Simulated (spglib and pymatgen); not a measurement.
# NdBi2ClO4 structure problem

This cell was written in a non-standard basis with a shifted origin.

```xyz
8
Lattice="0.0000 3.9603 0.0000 -3.9603 0.0000 0.0000 0.0000 -3.9603 9.1685" Properties=species:S:1:pos:R:3 pbc="T T T"
Bi    -2.7949    -0.7548     4.6516
Bi    -2.7949    -0.7548     8.6747
Cl    -0.8148    -2.7349     6.6631
Nd    -0.8148     1.2254     2.0789
O     -0.8148     3.2055     0.6055
O     -0.8148    -0.7548     3.5523
O     -2.7949     1.2254     0.6055
O     -2.7949     1.2254     3.5523
```

### Question
Find the space group, the conventional cell and the occupied Wyckoff positions.

### Answer
Tetragonal, point group 4/mmm, Pearson symbol tP8; the primitive cell holds 8 atoms. Sites, in one of the equivalent choices of origin:

Space group P4/mmm (No. 123); a = b = 3.960 Å, c = 9.169 Å, α = β = γ = 90.00°

| atom | site | symmetry | x | y | z |
|---|---|---|---|---|---|
| Nd | 1a | 4/mmm | 0.0000 | 0.0000 | 0.0000 |
| Bi | 2h | 4mm | 0.5000 | 0.5000 | 0.2806 |
| Cl | 1b | 4/mmm | 0.0000 | 0.0000 | 0.5000 |
| O | 4i | 2mm. | 0.0000 | 0.5000 | 0.1607 |

Structure: Materials Project mp-545529, relaxed with DFT. (spglib and pymatgen; tolerance 0.01 Å.)
